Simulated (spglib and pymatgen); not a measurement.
Space group P2₁/c (No. 14); a = 5.361 Å, b = 7.987 Å, c = 9.545 Å, α = 90.00°, β = 112.12°, γ = 90.00°

| atom | site | symmetry | x | y | z |
|---|---|---|---|---|---|
| Na | 4e | 1 | 0.4995 | 0.0002 | 0.2962 |
| H | 4e | 1 | 0.8662 | 0.0380 | 0.1321 |
| Se | 4e | 1 | 0.0863 | 0.2746 | 0.4382 |
| O | 4e | 1 | 0.2730 | 0.1078 | 0.4507 |
| O | 4e | 1 | 0.2314 | 0.7538 | 0.1781 |
| O | 4e | 1 | 0.1203 | 0.1567 | 0.1089 |
| O | 4e | 1 | 0.2337 | 0.4321 | 0.3614 |

Q: Do the factor-group analysis of the Γ-point phonons.

A: Point group 2/m, 28 atoms in the primitive cell, 84 modes. Γ = 21Ag + 21Bg + 21Au + 21Bu. Acoustic: Au + 2Bu. IR active: 20Au + 19Bu. Raman active: 21Ag + 21Bg. Silent: none. (Labels as in phonopy's character tables, standard setting.)

Coordinates from mp-644302 of the Materials Project (computed, not measured). (spglib and pymatgen; tolerance 0.01 Å.)
